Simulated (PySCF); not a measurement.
Gas-phase reaction: TiCl₄.H₂O + 3 HOCl = Ti(OH)₄ + HCl + 6 Cl

Energies from PySCF, thermal terms from the rigid-rotor harmonic-oscillator model, ideal gas at 1 bar. † marks an energy on the PBE0/def2-TZVP geometry and frequencies; other levels use their own. MP2 freezes the core. Open shells (unrestricted): Cl (multiplicity 2); the rest are closed-shell singlets. Spin-orbit splitting is ignored; it lowers the true energy and changes the entropy of Cl. Adducts (TiCl₄.H₂O) have no counterpoise correction, and HF, PBE, BLYP, B3LYP and PBE0 lack dispersion. TiCl₄.H₂O, Ti(OH)₄: computed as isolated molecules; such fragments, hydroxides, amides, oligomers or adducts are transient or little studied in the gas. MP2 isn't extrapolated to the basis-set limit.

PBE/def2-SVP gives ΔH°(298 K) = 686 kJ.

Problem. What do PBE0/def2-TZVP, PBE/def2-TZVP†, MP2/def2-SVP† give?

Solution. PBE0/def2-TZVP: 636 kJ; PBE/def2-TZVP†: 715 kJ; MP2/def2-SVP†: 471 kJ. For scale, ΔH°(298 K) is 686 kJ at this level, 646 kJ at ωB97M-V/def2-TZVP†, and runs from -19 to 960 kJ over the 19 levels computed († marks an energy on the PBE0/def2-TZVP geometry).
